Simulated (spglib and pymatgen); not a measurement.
# MgSe₂O₅ in Pbcn

Space group Pbcn (No. 60); a = 6.826 Å, b = 10.395 Å, c = 6.018 Å, α = 90.00°, β = 90.00°, γ = 90.00°

| atom | site | symmetry | x | y | z |
|---|---|---|---|---|---|
| Mg | 4c | .2. | 0.0000 | 0.4395 | 0.2500 |
| Se | 8d | 1 | 0.1326 | 0.1543 | 0.0291 |
| O | 4c | .2. | 0.0000 | 0.0683 | 0.2500 |
| O | 8d | 1 | 0.1918 | 0.2915 | 0.1579 |
| O | 8d | 1 | 0.3423 | 0.0674 | 0.0474 |

**Question.** Do the factor-group analysis of the Γ-point phonons.

**Answer.** Point group mmm, 32 atoms in the primitive cell, 96 modes. Γ = 11Ag + 13B1g + 11B2g + 13B3g + 11Au + 13B1u + 11B2u + 13B3u. Acoustic: B1u + B2u + B3u. IR active: 12B1u + 10B2u + 12B3u. Raman active: 11Ag + 13B1g + 11B2g + 13B3g. Silent: 11Au. (Labels as in phonopy's character tables, standard setting.)

Structure: Materials Project mp-16771, relaxed with DFT. Worked out with spglib and pymatgen to 0.01 Å.
